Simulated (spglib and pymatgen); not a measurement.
Space group Pm-3m (No. 221); a = 3.9289 Å, b = 3.9289 Å, c = 3.9289 Å, α = 90.00°, β = 90.00°, γ = 90.00°

```tsv
atom	site	symmetry	x	y	z
Sb	1a	m-3m	0.0000	0.0000	0.0000
Rh	3c	4/mm.m	0.0000	0.5000	0.5000
```

The cell is strained by +2 % along [010]; perpendicular directions and fractional coordinates are kept.

Question: Which space group has the crystal after this change?

Answer: Tetragonal, point group 4/mmm (order 16, from 48), Pearson symbol tP4. Sites in one of the equivalent settings:

Space group P4/mmm (No. 123); a = b = 3.929 Å, c = 4.007 Å, α = β = γ = 90.00°

| atom | site | symmetry | x | y | z |
|---|---|---|---|---|---|
| Sb | 1a | 4/mmm | 0.0000 | 0.0000 | 0.0000 |
| Rh | 2e | mmm. | 0.0000 | 0.5000 | 0.5000 |
| Rh | 1c | 4/mmm | 0.5000 | 0.5000 | 0.0000 |

The structure is the DFT-relaxed one (GGA, GGA+U or r2SCAN) of Materials Project entry mp-973342. Worked out with spglib and pymatgen to 0.01 Å.
